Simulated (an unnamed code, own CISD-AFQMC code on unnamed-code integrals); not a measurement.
BClF, SMILES `F[B-]Cl` (lower singlet) (charge -1, multiplicity 1). This singlet lies 1.79 eV below the relaxed triplet at the level frozen-core CCSD(T)/aug-cc-pVTZ // B3LYP-D3(BJ)/def2-TZVPD (unnamed code).

Cartesian coordinates (Å):
SMILES: F[B-]Cl
```xyz
3

F     -1.1906    -0.3599     0.0000
B     -0.3401     0.6695     0.0000
Cl     1.5307    -0.3096     0.0000
```
Charge -1, spin multiplicity 1.

Frozen-core correlation energies in aug-cc-pVDZ at a geometry from B3LYP-D3(BJ)/def2-TZVPD, on an HF energy of -583.68746 Ha (<S^2> = 0.00, restricted and unstable towards unrestricted orbitals). Wave-function levels are from the unnamed code, the walk from an own CISD-AFQMC code on the unnamed code integrals (time step 0.005/Ha, trial state from CCSD amplitudes, largest double 0.09).

| level | correlation energy (mHa) |
|---|---|
| MP2 | -438.2 |
| CCSD | -460.8 |
| CCSD(T) | -475.1 |

**Question.** What correlation energy does phaseless AFQMC give, and where does it lie among these levels?

**Answer.** -477.1 ± 0.3 mHa (one standard error). AFQMC minus each level: MP2 -38.9 mHa, CCSD -16.3 mHa, CCSD(T) -2.1 mHa.
